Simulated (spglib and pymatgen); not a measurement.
```
CELL_PARAMETERS angstrom
      0.00000     4.41226     4.41226
      4.41226     0.00000     4.41226
      4.41226     4.41226     0.00000
ATOMIC_POSITIONS crystal
  Na 0.50000 0.50000 0.50000
  Tl 0.75000 0.75000 0.75000
  Tl 0.25000 0.25000 0.25000
  Mo 0.00000 0.00000 0.00000
  F  0.76144 0.23856 0.76144
  F  0.23856 0.76144 0.23856
  F  0.76144 0.23856 0.23856
  F  0.23856 0.76144 0.76144
  F  0.76144 0.76144 0.23856
  F  0.23856 0.23856 0.76144
```

Question: Convert this structure to an XYZ file.

Answer: 
```xyz
10
Lattice="0.0000 4.4123 4.4123 4.4123 0.0000 4.4123 4.4123 4.4123 0.0000" Properties=species:S:1:pos:R:3 pbc="T T T"
Na     4.4123     4.4123     4.4123
Tl     6.6184     6.6184     6.6184
Tl     2.2061     2.2061     2.2061
Mo     0.0000     0.0000     0.0000
F      4.4123     6.7194     4.4123
F      4.4123     2.1052     4.4123
F      2.1052     4.4123     4.4123
F      6.7194     4.4123     4.4123
F      4.4123     4.4123     6.7194
F      4.4123     4.4123     2.1052
```

Structure: Materials Project mp-555970, relaxed with DFT. (spglib and pymatgen; tolerance 0.01 Å.)
